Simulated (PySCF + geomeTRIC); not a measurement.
Species: C₂H₄OS, SMILES `O=CCS` (O–C–C–S torsion -113°, C–C–S–H torsion 63°) (charge 0, multiplicity 1).

Question: Give a relaxed geometry from r2SCAN-D4/def2-TZVP (PySCF + geomeTRIC).

Answer: This is not unique; one that fits is the end point of this relaxation, one of several conformers (outside a Z-matrix the atoms follow the SMILES, hydrogens last).
Bonds (Å): O1–C2 1.205, C2–C3 1.504, C2–H5 1.112, C3–S4 1.823, C3–H6 1.093, C3–H7 1.090, S4–H8 1.345. Bond angles (°): O1–C2–C3 123.6, O1–C2–H5 121.8, C3–C2–H5 114.5, C2–C3–S4 107.6, C2–C3–H6 110.6, C2–C3–H7 111.3, S4–C3–H6 105.0, S4–C3–H7 111.9, H6–C3–H7 110.2, C3–S4–H8 95.7.
